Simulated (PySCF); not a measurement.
**From computed data to an observable: dipole moment from atomic charges**

trifluoroiodomethane (CF3I), SMILES FC(F)(F)I. Atoms are numbered in the order given.

```xyz
5

F      1.0728    -0.6194    -1.6433
C      0.0000     0.0000    -1.1914
F      0.0000     1.2387    -1.6433
F     -1.0728    -0.6194    -1.6433
I      0.0000     0.0000     0.9720
```
Charge 0, spin multiplicity 1.

Geometry: PBE0-D3(BJ)/def2-SVP. The def2 effective core potentials stand for the cores of I; spin–orbit coupling is left out.

Charges (e) from ωB97X/def2-TZVP run with PySCF:

| atom | ESP fit | Mulliken |
|---|---|---|
| F1 | -0.005 | -0.136 |
| C2 | -0.030 | 0.380 |
| F3 | -0.007 | -0.136 |
| F4 | -0.005 | -0.136 |
| I5 | 0.047 | 0.029 |

The dipole moment of the full density is 0.73 D.

Task: What dipole moment does each set of point charges give, and which comes closer to that of the density?

Result: 
μ = Σ q r, and 1 e Å = 4.8032 D.
ESP fit: Σ q r = (0.000, -0.002, 0.109) e Å, |μ| = 0.53 D.
Mulliken: Σ q r = (0.000, 0.000, 0.246) e Å, |μ| = 1.18 D.
ESP fit comes closer in size. Point charges leave out the atoms' own dipoles (lone pairs, polarised bonds); fits to the potential absorb them, partitions of the density don't.
